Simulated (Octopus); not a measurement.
SMILES: [Br][Ga]([Br])[Br]
```xyz
4

Ga    -0.0850     0.4980     0.0002
Br    -1.8956     1.7313    -0.0004
Br     1.8884     1.4496    -0.0004
Br    -0.2478    -1.6866    -0.0004
```
Charge 0, spin multiplicity 1.
The geometry was relaxed with LDA in Octopus (forces under 0.06 eV/Å on a finer grid). It is a stationary point with the symmetry of its GFN2-xTB start, without a frequency check. Valence-only potentials tend to shorten bonds by a few hundredths of an ångström.

All numbers are Octopus results at the level Sternheimer linear response, adiabatic LDA (grid spacing 0.22 Å, spheres of 5 Å around the atoms; PseudoDojo for Br / valence-only HGH without core correction for Ga), not measurements. Spin-orbit coupling is left out.

Q: Give the static polarisability tensor in the frame of these coordinates (Å³), and its mean.

A: 
```
15.9  0.00  0.00
0.00  15.8  0.00
0.00  0.00  10.1
```
Mean 13.9 Å³ = 93.9 bohr³.

Q: How does the mean change with photon energy below the first excitation?

A: 14.6 Å³ at 2.10 eV (+4.7 %).

In a box wider by 1.5 Å the mean becomes 14.0 Å³.
